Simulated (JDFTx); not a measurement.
An input for a modified build of JDFTx (Fe(100), CANDLE, water, 1 M KCl; bohr, hartree) and the course of its log:

```
lattice \
  5.4103614838 0.0000000000 0.0000000000 \
  0.0000000000 5.4103614838 0.0000000000 \
  0.0000000000 0.0000000000 41.0070569044
coords-type Lattice
ion Fe 0.0000000000 0.0000000000 -0.1319373270 0
ion Fe 0.5000000000 0.5000000000 -0.0659686640 0
ion Fe 0.0000000000 0.0000000000 0.0000000000 0
ion Fe 0.5000000000 0.5000000000 0.0659686640 0
ion Fe 0.0000000000 0.0000000000 0.1319373270 0
ion-species pseudo/fe_pbe_v1.5.upf
elec-cutoff 20 100
elec-ex-corr gga-PBE
coulomb-interaction Slab 001
coulomb-truncation-embed 0 0 0
kpoint-folding 10 10 1
elec-smearing Fermi 0.004
elec-n-bands 56
spintype z-spin
elec-initial-magnetization 12 no
initial-magnetic-moments Fe 2.4 2.4 2.4 2.4 2.4
elec-initial-charge +0.0819
electronic-scf nIterations 100 energyDiffThreshold 1e-08 mixFraction 0.3
fluid LinearPCM
pcm-variant CANDLE
fluid-solvent H2O
fluid-cation K+ 1
fluid-anion Cl- 1
fluid-minimize nIterations 400 knormThreshold 1e-11
wavefunction read f0.wfns
elec-initial-eigenvals f0.eigenvals
fluid-initial-state f0.fluidState
dump-name f0_q0.$VAR
dump End State Ecomponents EigStats BandEigs Forces ElecDensity IonicPositions Fillings Kpoints Dtot FluidDebug BoundCharge FluidDensity
```

```
[one cycle in 5 is shown, and the last three; fluid-solver lines are left out]
	FillingsUpdate:  mu: -0.070667317  nElectrons: 80.081900  magneticMoment: [ Abs: 14.04382  Tot: +13.43671 ]
SCF: Cycle:  0   F: -621.087979491617716   dF: +7.713e-01   |Residual|: 3.427e-01   |deigs|: 1.571e-03
	FillingsUpdate:  mu: -0.109243957  nElectrons: 80.081900  magneticMoment: [ Abs: 14.06851  Tot: +13.40498 ]
SCF: Cycle:  5   F: -621.859978778483764   dF: -6.758e-03   |Residual|: 1.934e-02   |deigs|: 3.977e-03
	FillingsUpdate:  mu: -0.122340019  nElectrons: 80.081900  magneticMoment: [ Abs: 14.03234  Tot: +13.42815 ]
SCF: Cycle: 10   F: -621.861364796948351   dF: -3.817e-05   |Residual|: 2.699e-03   |deigs|: 1.347e-03
	FillingsUpdate:  mu: -0.124157612  nElectrons: 80.081900  magneticMoment: [ Abs: 14.05040  Tot: +13.44434 ]
SCF: Cycle: 15   F: -621.861440424472448   dF: -4.805e-06   |Residual|: 8.449e-04   |deigs|: 5.791e-04
	FillingsUpdate:  mu: -0.123066039  nElectrons: 80.081900  magneticMoment: [ Abs: 14.04976  Tot: +13.44606 ]
SCF: Cycle: 20   F: -621.861449886165815   dF: +4.412e-07   |Residual|: 4.565e-04   |deigs|: 3.334e-04
	FillingsUpdate:  mu: -0.122527649  nElectrons: 80.081900  magneticMoment: [ Abs: 14.04813  Tot: +13.44429 ]
SCF: Cycle: 25   F: -621.861450787723811   dF: +1.018e-07   |Residual|: 2.079e-04   |deigs|: 1.126e-04
	FillingsUpdate:  mu: -0.122520458  nElectrons: 80.081900  magneticMoment: [ Abs: 14.04785  Tot: +13.44415 ]
SCF: Cycle: 30   F: -621.861450844745264   dF: +1.010e-07   |Residual|: 1.465e-04   |deigs|: 3.340e-05
	FillingsUpdate:  mu: -0.122536017  nElectrons: 80.081900  magneticMoment: [ Abs: 14.04790  Tot: +13.44419 ]
SCF: Cycle: 35   F: -621.861450973101796   dF: -5.601e-08   |Residual|: 3.339e-05   |deigs|: 1.678e-05
	FillingsUpdate:  mu: -0.122547018  nElectrons: 80.081900  magneticMoment: [ Abs: 14.04789  Tot: +13.44419 ]
SCF: Cycle: 40   F: -621.861450914846273   dF: +5.192e-08   |Residual|: 1.421e-04   |deigs|: 1.872e-05
	FillingsUpdate:  mu: -0.122550581  nElectrons: 80.081900  magneticMoment: [ Abs: 14.04788  Tot: +13.44418 ]
SCF: Cycle: 45   F: -621.861450967338556   dF: +9.677e-09   |Residual|: 6.978e-05   |deigs|: 8.015e-06
	FillingsUpdate:  mu: -0.122514181  nElectrons: 80.081900  magneticMoment: [ Abs: 14.04788  Tot: +13.44416 ]
SCF: Cycle: 50   F: -621.861450663093478   dF: +3.030e-07   |Residual|: 2.185e-04   |deigs|: 4.434e-05
	FillingsUpdate:  mu: -0.122555966  nElectrons: 80.081900  magneticMoment: [ Abs: 14.04788  Tot: +13.44416 ]
SCF: Cycle: 55   F: -621.861450962881918   dF: +2.388e-09   |Residual|: 9.540e-05   |deigs|: 1.288e-05
	FillingsUpdate:  mu: -0.122553415  nElectrons: 80.081900  magneticMoment: [ Abs: 14.04788  Tot: +13.44416 ]
SCF: Cycle: 60   F: -621.861450969321368   dF: +1.963e-09   |Residual|: 7.804e-05   |deigs|: 8.096e-06
	FillingsUpdate:  mu: -0.122549125  nElectrons: 80.081900  magneticMoment: [ Abs: 14.04788  Tot: +13.44415 ]
SCF: Cycle: 65   F: -621.861450977724189   dF: -2.449e-09   |Residual|: 4.171e-05   |deigs|: 7.519e-06
	FillingsUpdate:  mu: -0.122507925  nElectrons: 80.081900  magneticMoment: [ Abs: 14.04788  Tot: +13.44415 ]
SCF: Cycle: 70   F: -621.861450439455098   dF: +5.115e-07   |Residual|: 3.185e-04   |deigs|: 1.076e-04
	FillingsUpdate:  mu: -0.122533762  nElectrons: 80.081900  magneticMoment: [ Abs: 14.04788  Tot: +13.44416 ]
SCF: Cycle: 75   F: -621.861450793920994   dF: +1.840e-07   |Residual|: 1.876e-04   |deigs|: 3.509e-05
	FillingsUpdate:  mu: -0.122538786  nElectrons: 80.081900  magneticMoment: [ Abs: 14.04788  Tot: +13.44416 ]
SCF: Cycle: 80   F: -621.861450934355958   dF: -3.479e-07   |Residual|: 9.294e-05   |deigs|: 2.330e-05
	FillingsUpdate:  mu: -0.122560641  nElectrons: 80.081900  magneticMoment: [ Abs: 14.04788  Tot: +13.44415 ]
SCF: Cycle: 85   F: -621.861450975710113   dF: -6.042e-09   |Residual|: 3.398e-05   |deigs|: 9.571e-06
	FillingsUpdate:  mu: -0.122537515  nElectrons: 80.081900  magneticMoment: [ Abs: 14.04787  Tot: +13.44414 ]
SCF: Cycle: 90   F: -621.861450895323856   dF: +7.617e-08   |Residual|: 1.297e-04   |deigs|: 2.561e-05
	FillingsUpdate:  mu: -0.122542905  nElectrons: 80.081900  magneticMoment: [ Abs: 14.04787  Tot: +13.44414 ]
SCF: Cycle: 95   F: -621.861450953578014   dF: -5.077e-08   |Residual|: 7.385e-05   |deigs|: 5.362e-06
	FillingsUpdate:  mu: -0.122558213  nElectrons: 80.081900  magneticMoment: [ Abs: 14.04787  Tot: +13.44414 ]
SCF: Cycle: 97   F: -621.861450976447941   dF: -3.987e-09   |Residual|: 4.315e-05   |deigs|: 1.058e-05
	FillingsUpdate:  mu: -0.122540174  nElectrons: 80.081900  magneticMoment: [ Abs: 14.04787  Tot: +13.44414 ]
SCF: Cycle: 98   F: -621.861450948279753   dF: +2.817e-08   |Residual|: 8.207e-05   |deigs|: 1.930e-05
	FillingsUpdate:  mu: -0.122551336  nElectrons: 80.081900  magneticMoment: [ Abs: 14.04788  Tot: +13.44414 ]
SCF: Cycle: 99   F: -621.861450974488776   dF: -2.621e-08   |Residual|: 3.682e-05   |deigs|: 1.157e-05
SCF: None of the convergence criteria satisfied after 100 iterations.
IonicMinimize: Iter:   0  F: -621.861450974488776  |grad|_K:  0.000e+00
IonicMinimize: Converged (|grad|_K<1.000000e-04).
```

This run gave no converged result. The loop ran out of cycles short of its threshold. It has stalled and not diverged: the last ten energies span 8e-08 Ha, so the total is near its end, but levels, forces and charges aren't shown converged.
